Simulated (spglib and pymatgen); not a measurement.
Total pair distribution g(r) of the ideal crystal, all pairs weighted alike, broadened by a Gaussian of σ = 0.08 Å:

```
r (Å) | g(r)
      1.7 |  0.00
      1.8 |  0.05
      1.9 | ##### 0.64
      2.0 | ############# 1.82
      2.1 | ############# 1.80
      2.2 | ############ 1.58
      2.3 | #### 0.56
      2.4 |  0.04
      2.5 |  0.00
      2.6 |  0.01
      2.7 | ## 0.29
      2.8 | ############ 1.70
      2.9 | ########################## 3.57
      3.0 | ############################## 4.10
      3.1 | ################## 2.47
      3.2 | ##### 0.72
      3.3 |  0.06
      3.4 |  0.01
      3.5 | ## 0.27
      3.6 | ######### 1.22
      3.7 | ######## 1.13
      3.8 | ## 0.22
      3.9 |  0.06
      4.0 | ## 0.24
      4.1 | ###### 0.76
      4.2 | ############ 1.63
      4.3 | ####### 0.99
      4.4 | ## 0.29
      4.5 | ## 0.21
      4.6 | ######## 1.13
      4.7 | ################# 2.28
      4.8 | ########## 1.37
      4.9 | ## 0.31
      5.0 | ####### 0.93
      5.1 | ###################### 3.00
      5.2 | ######################## 3.27
      5.3 | ######### 1.19
      5.4 | # 0.13
      5.5 |  0.00
      5.6 |  0.00
      5.7 |  0.01
      5.8 | ## 0.30
      5.9 | ########### 1.56
      6.0 | ############# 1.74
```

Problem. To which candidate does the pair distribution belong?
(A) Ba2LuSbO6, Fm-3m (No. 225), a = b = c = 8.4270 Å, α = β = γ = 90.00°
(B) Ba2Lu(CuO2)3, P4/mmm (No. 123), a = b = 3.8511 Å, c = 12.1112 Å, α = β = γ = 90.00°
(C) Ba2NdSbO6, Fm-3m (No. 225), a = b = c = 8.6794 Å, α = β = γ = 90.00°
(D) Ba8Sb4H2O, I4/mmm (No. 139), a = b = 5.2627 Å, c = 37.9493 Å, α = β = γ = 90.00°

Solution. A, Ba2LuSbO6, Fm-3m (No. 225), a = b = c = 8.4270 Å, α = β = γ = 90.00°

Other candidates: Ba2NdSbO6, DFT-relaxed, Materials Project mp-14292; Ba8Sb4H2O, DFT-relaxed, Materials Project mp-1104424; Ba2Lu(CuO2)3, DFT-relaxed, Materials Project mp-21868.

Coordinates from mp-1078185 of the Materials Project (computed, not measured). (spglib and pymatgen; tolerance 0.01 Å.)
